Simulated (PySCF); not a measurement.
Gas-phase reaction: 3 H3SiOH + C3H7 (i-propyl) → CH3Si(OH)3 + 2 H2CSiH2 + 5 H

Energies from PySCF, thermal terms from the rigid-rotor harmonic-oscillator model, ideal gas at 1 bar. † marks an energy on the PBE0/def2-TZVP geometry and frequencies. CCSD(T) freezes the core. Open shells (unrestricted): C3H7 (i-propyl) (multiplicity 2), H (multiplicity 2); the rest are closed-shell singlets. H3SiOH, CH3Si(OH)3, H2CSiH2: computed as isolated molecules; such fragments, hydroxides, amides, oligomers or adducts are transient or little studied in the gas. CCSD(T) isn't extrapolated to the basis-set limit.

```
level               ΔH°(298 K), kJ
------------------  --------------
BLYP/def2-TZVP†               1170
CCSD(T)/def2-SVP†                …
PBE0/def2-SVP†                   …
r2SCAN/def2-TZVP†             1180
ωB97X-V/def2-TZVP†            1209
```

### Question
Fill in the missing entries.

### Answer

- CCSD(T)/def2-SVP†, ΔH°(298 K), kJ: 1162
- PBE0/def2-SVP†, ΔH°(298 K), kJ: 1173
